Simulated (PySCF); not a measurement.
Gas-phase reaction: 3 AlI + AlBr3 = 3 IBr + 4 Al

Energies from PySCF (xtb for GFN2), thermal terms from the rigid-rotor harmonic-oscillator model, ideal gas at 1 bar. † marks an energy on the PBE0/def2-TZVP geometry and frequencies; other levels use their own. MP2 and CCSD(T) freeze the core. Open shells (unrestricted): Al (multiplicity 2); the rest are closed-shell singlets. GFN2 has no spin-polarisation term. Spin-orbit splitting is ignored; it lowers the true energy and changes the entropy of Al. I: scalar-relativistic def2 core potential, no spin-orbit coupling. Br: all electrons, no relativistic terms. MP2 isn't extrapolated to the basis-set limit. CCSD(T) isn't extrapolated to the basis-set limit.

```tsv
level	ΔH°(298 K), kJ
BLYP/def2-TZVP†	1529
CCSD(T)/def2-SVP†	1643
CCSD(T)/def2-TZVPP†	…
GFN2-xTB	2033
HF/def2-TZVP†	1495
M06-2X/def2-TZVP†	…
MP2/def2-SVP†	…
PBE/def2-SVP	1618
PBE0/def2-TZVP	…
ωB97X-V/def2-TZVP†	1650
```

Problem. Fill in the missing entries.

Solution. 
- CCSD(T)/def2-TZVPP†, ΔH°(298 K), kJ: 1642
- M06-2X/def2-TZVP†, ΔH°(298 K), kJ: 1702
- MP2/def2-SVP†, ΔH°(298 K), kJ: 1705
- PBE0/def2-TZVP, ΔH°(298 K), kJ: 1616
